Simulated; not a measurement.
The structure below was handed to an optimiser as a first guess. Y(CH3)3, start shape: T-shaped.

```xyz
13

Y     -0.8794     0.0000     0.0000
C     -0.8794     0.0000     2.5851
H     -1.9069     0.0000     2.9489
H     -0.3656    -0.8898     2.9489
H     -0.3656     0.8898     2.9489
C     -0.8794     0.0000    -2.5851
H      0.1481     0.0000    -2.9489
H     -1.3931    -0.8898    -2.9489
H     -1.3931     0.8898    -2.9489
C      1.7057     0.0000     0.0000
H      2.0696     0.0000     1.0275
H      2.0696    -0.8898    -0.5137
H      2.0696     0.8898    -0.5137
```
Charge 0, spin multiplicity 1.

Does this structure survive relaxation with PBE0-D3(BJ)/def2-TZVP with def2 ECPs, restricted, and what comes out?

After 12 energy evaluations the energy has fallen by 34.5 kcal/mol and the intended bonds are there, in a shape that is trigonal planar. The end point (C3h): first-order saddle, 71i cm⁻¹ (smaller imaginary values count as noise). The lowest imaginary mode moves mainly H7, H11, H3, H8, H9. The symmetry of the start probably held the run here.
Followed downhill from there, the structure relaxes by a further 1.67 kcal/mol and now the bonds are those of the previous point, in a shape that is pyramidal, angles summing to 334° (now against before: sorted bond angles differing by up to 9°; C–Y–C–H torsions 3° against 0/59°). The end point (C3v): minimum.

Final geometry:
Distances (Å): Y1–C2 2.341, Y1–C6 2.340, Y1–C10 2.341, C2–H3 1.098, C2–H4 1.100, C2–H5 1.098, C6–H7 1.098, C6–H8 1.100, C6–H9 1.098, C10–H11 1.098, C10–H12 1.100, C10–H13 1.098; angles (°): C2–Y1–C6 111.3, C2–Y1–C10 111.3, C6–Y1–C10 111.3, Y1–C2–H3 111.5, Y1–C2–H4 114.1, Y1–C2–H5 111.5, H3–C2–H4 106.2, H3–C2–H5 106.8, H4–C2–H5 106.2, Y1–C6–H7 111.5, Y1–C6–H8 114.1, Y1–C6–H9 111.5, H7–C6–H8 106.2, H7–C6–H9 106.8, H8–C6–H9 106.2, Y1–C10–H11 111.5, Y1–C10–H12 114.1, Y1–C10–H13 111.4, H11–C10–H12 106.2, H11–C10–H13 106.8, H12–C10–H13 106.2.

Bonds are judged by distance (1.2 times the sum of covalent radii, 1.32 for bridging hydrogen, 1.5 where pieces are held stiffly; atoms across a flat four-ring of two O, N, S or halogen bridges, and doubly bridged s-block atoms, are not joined).

The first relaxation and Hessian took roughly 4 core-minutes.
